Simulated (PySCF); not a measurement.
Gas-phase reaction: SiHF3 + SiH3F → 2 SiH2F2

Computed with PySCF and rigid-rotor harmonic-oscillator thermochemistry at 1 bar. 'Table' is the NASA 1993 thermochemical table (part measured, part estimated). After a fit of one offset per element over all species, the range-separated, M06-2X, PBE0/def2-QZVP and CCSD(T)/def2-TZVPP enthalpies, where run, lie to one side of the table for SiH3F (+16 kJ/mol), SiH2F2 (+16 kJ/mol): a fault of the table's entry, another state or a shared error of the levels is possible; this was not checked at source. † marks an energy on the PBE0/def2-TZVP geometry and frequencies; other levels use their own. CCSD(T) freezes the core. All species are closed-shell singlets. B3LYP is the form with VWN-RPA correlation. For this reaction the table lies outside the span of B3LYP, CCSD(T), M06-2X, MP2, PBE0, r2SCAN, ωB97M-V, ωB97X-V in their largest bases here; which side is off was not settled. CCSD(T) isn't extrapolated to the basis-set limit; its ΔH°(298 K) is 8.8 kJ in def2-SVP and 9.5 kJ in def2-TZVPP. The harmonic model lacks anharmonicity and excited electronic states, which grow with temperature; levels with a mode under 35 cm⁻¹ are left out. The table's entry may be an old estimate for SiHF3, SiH3F, SiH2F2 (not checked at source).

```csv
level,"ΔH°(298 K), kJ",minus table,"ΔG°(1600 K), kJ"
table,-4.2,-,-16.6
B3LYP/def2-TZVP†,7.3,11.5,-4.9
BLYP/def2-TZVP†,6.1,10.3,-6.0
CCSD(T)/def2-TZVPP†,9.5,13.7,-2.7
M06-2X/def2-TZVP†,9.1,13.3,-3.0
PBE/def2-SVP,8.3,12.5,-3.3
PBE/def2-TZVP†,7.9,12.1,-4.2
PBE0/def2-SVP†,8.5,12.7,-3.7
PBE0/def2-TZVP,9.1,13.3,-3.1
ωB97X-V/def2-TZVP†,8.1,12.3,-4.1
```
